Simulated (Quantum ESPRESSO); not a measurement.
# An isovalent swap in MgO: field gradients

Host, cell and atoms relaxed with PBE and no dispersion term (field gradients by PBE PAW (JTH datasets; density from pw.x of a modified build of Quantum ESPRESSO, gradients reconstructed from it by a script), 22.5 Ha, k-mesh 5×5×5 through Γ):

```json
[
 {"site": "Mg (atoms 1, 3, 5, 7)", "site symmetry": "m-3m", "Vzz (10²¹ V/m²)": "0", "η_Q": "–", "∣C_Q∣ (MHz)": "0 (²⁵Mg)"},
 {"site": "O (atoms 2, 4, 6, 8)", "site symmetry": "m-3m", "Vzz (10²¹ V/m²)": "0", "η_Q": "–", "∣C_Q∣ (MHz)": "0 (¹⁷O)"}
]
```

Its cell: a = b = c = 4.276 Å, α = β = γ = 90.00°.

Changed cell (atom 1 is the new one; 22.5 Ha, k-mesh 5×5×5 through Γ):

```
CELL_PARAMETERS angstrom
      4.44594     0.00000     0.00000
      0.00000     4.44594     0.00000
      0.00000     0.00000     4.44594
ATOMIC_POSITIONS crystal
  Ca 0.00000 0.00000 0.00000
  O  0.50000 0.00000 0.00000
  Mg 0.00000 0.50000 0.50000
  O  0.50000 0.50000 0.50000
  Mg 0.50000 0.00000 0.50000
  O  0.00000 0.00000 0.50000
  Mg 0.50000 0.50000 0.00000
  O  0.00000 0.50000 0.00000
```
The cell was made here from a computed Materials Project entry: one of 4 Mg replaced by Ca, cell and atoms relaxed (PBE without dispersion, pw.x of Quantum ESPRESSO, symmetry kept). The parent is MgO in Fm-3m. The swapped cell is a model, not a known phase. Stability against distortions was not tested.

Quadrupole moments taken as inputs (sizes, barn, from the tables of PySCF and pymatgen): ²⁵Mg 0.199, ¹⁷O 0.0256, ⁴³Ca 0.0408.

Convention: |Vzz| is the largest principal value, η_Q = (Vxx − Vyy)/Vzz, |C_Q| = |eQVzz/h|. Cores are frozen. Against all-electron runs on small test molecules, this scheme's |Vzz| missed by −2 to +6 % on O.

**Question.** What do the sites of the changed cell show?

**Answer.** 
```tsv
site	distance to atom 1 (Å)	Vzz (10²¹ V/m²)	η_Q	∣C_Q∣ (MHz)
Ca (atom 1)	–	0	–	0
O1 (atoms 2, 6, 8)	2.22	-5.69	0.00	3.52
Mg (atoms 3, 5, 7)	3.14	under 0.2	–	under 0.94
O2 (atom 4)	3.85	0	–	0
```
The swap repeats in every cell, so this is an ordered compound and not a dilute impurity.
